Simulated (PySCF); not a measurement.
Isomers of C2H5NO. All species are isolated molecules in the gas phase. One relaxed conformer stands for each flexible species; it need not be the lowest. Strings in code marks are SMILES. All members: neutral, multiplicity 1. Level: B3LYP-D3(BJ)/def2-TZVP (PySCF). B3LYP has the VWN-RPA correlation part, as in Gaussian. Delta-SCF ions had no search for a lower state.  The removal energy is E(N − 1 electrons) − E(N electrons) at the parent's geometry; ε(HOMO) is measured against the vacuum level.

```
species                                                   −ε(HOMO) (eV)  vertical ionisation energy (Delta-SCF) (eV)
--------------------------------------------------------  -------------  -------------------------------------------
`C=C(N)O` (O–C–N–H torsion 177°, N–C–O–H torsion -30°)             5.97                                         8.49
`C1NCO1`                                                           6.55                                         9.16
`CC(N)=O` (O–C–N–H torsion 180°)                                   7.07                                         9.78
`CNC=O` (C–N–C–O torsion 0°)                                       7.23                                         9.98
`[H]/N=C\CO` (N–C–C–O torsion -4°, C–C–O–H torsion -74°)           7.40                                        10.05
`C=NCO` (C–N–C–O torsion -130°, N–C–O–H torsion -47°)              7.52                                        10.09
`[H]/N=C(\C)O` (N–C–O–H torsion 0°)                                7.69                                        10.38
`[H]/N=C\OC` (C–O–C–N torsion 0°)                                  7.79                                     withheld
```

**Question.** Fit vertical ionisation energy (Delta-SCF) = a + b·x to the 7 complete rows by least squares, with x = −ε(HOMO) in eV. Give a, b and the rms residual, and predict the withheld value.

**Answer.** Means of the 7 rows: x̄ = 7.0614, ȳ = 9.7043 eV. Σ(x − x̄)² = 2.2013 and Σ(x − x̄)(y − ȳ) = 2.3695, so b = 1.076 and a = ȳ − b·x̄ = 2.106 eV. The rms residual is 0.062 eV. At x = 7.79 the line gives 10.49 eV, outside the range of the fitted rows. The run for `[H]/N=C\OC` (C–O–C–N torsion 0°) gave 10.57 eV, so the line is off by 0.08 eV, within twice the rms residual.

Codes: PySCF.
